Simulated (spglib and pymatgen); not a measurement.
```yaml
crystal:
  lattice:
    - [7.57680, 0.00000, 0.00000]
    - [-3.78840, 6.56170, 0.00000]
    - [0.00000, 0.00000, 5.30151]
  atoms:
    - { symbol: Ti, position: [0.76190, 0.00000, 0.75000] }
    - { symbol: Ti, position: [0.23810, 0.00000, 0.25000] }
    - { symbol: Ti, position: [0.76190, 0.76190, 0.25000] }
    - { symbol: Ti, position: [0.23810, 0.23810, 0.75000] }
    - { symbol: Ti, position: [0.00000, 0.76190, 0.75000] }
    - { symbol: Ti, position: [0.00000, 0.23810, 0.25000] }
    - { symbol: Ti, position: [0.33333, 0.66667, 0.00000] }
    - { symbol: Ti, position: [0.66667, 0.33333, 0.00000] }
    - { symbol: Ti, position: [0.66667, 0.33333, 0.50000] }
    - { symbol: Ti, position: [0.33333, 0.66667, 0.50000] }
    - { symbol: Ga, position: [0.39445, 0.00000, 0.75000] }
    - { symbol: Ga, position: [0.60555, 0.00000, 0.25000] }
    - { symbol: Ga, position: [0.39445, 0.39445, 0.25000] }
    - { symbol: Ga, position: [0.60555, 0.60555, 0.75000] }
    - { symbol: Ga, position: [0.00000, 0.39445, 0.75000] }
    - { symbol: Ga, position: [0.00000, 0.60555, 0.25000] }
```

Problem. Give it as an XYZ file.

Solution. 
```xyz
16
Lattice="7.5768 0.0000 0.0000 -3.7884 6.5617 0.0000 0.0000 0.0000 5.3015" Properties=species:S:1:pos:R:3 pbc="T T T"
Ti     5.7728     0.0000     3.9761
Ti     1.8040     0.0000     1.3254
Ti     2.8864     4.9994     1.3254
Ti     0.9020     1.5623     3.9761
Ti    -2.8864     4.9994     3.9761
Ti    -0.9020     1.5623     1.3254
Ti     0.0000     4.3745     0.0000
Ti     3.7884     2.1872     0.0000
Ti     3.7884     2.1872     2.6508
Ti     0.0000     4.3745     2.6508
Ga     2.9887     0.0000     3.9761
Ga     4.5881     0.0000     1.3254
Ga     1.4943     2.5883     1.3254
Ga     2.2941     3.9734     3.9761
Ga    -1.4943     2.5883     3.9761
Ga    -2.2941     3.9734     1.3254
```

Structure: Materials Project mp-30674, relaxed with DFT. Worked out with spglib and pymatgen to 0.01 Å.
